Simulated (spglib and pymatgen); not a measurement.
NdGa₃: hexagonal, a = 6.4666 Å, b = 6.4666 Å, c = 4.5185 Å, α = 90.00°, β = 90.00°, γ = 120.00°.

Compute d for (1 2 -2) and (2 -1 2) and their interplanar angle.

d(1 2 -2) = 1.545 Å, d(2 -1 2) = 1.852 Å, angle between normals 115.1°; both lie in the zone [2 -6 -5].

Give the spacings of the planes (2 -2 3) and (2 2 -1) and the angle between them.

d(2 -2 3) = 1.326 Å, d(2 2 -1) = 1.522 Å, angle between normals 107.3°; both lie in the zone [-1 2 2].

Compute d for (001) and (-1 3 0) and their interplanar angle.

d(001) = 4.519 Å, d(-1 3 0) = 2.117 Å, angle between normals 90.0°; both lie in the zone [-3 -1 0].

The structure is the DFT-relaxed one (GGA, GGA+U or r2SCAN) of Materials Project entry mp-864621. Worked out with spglib and pymatgen to 0.01 Å.
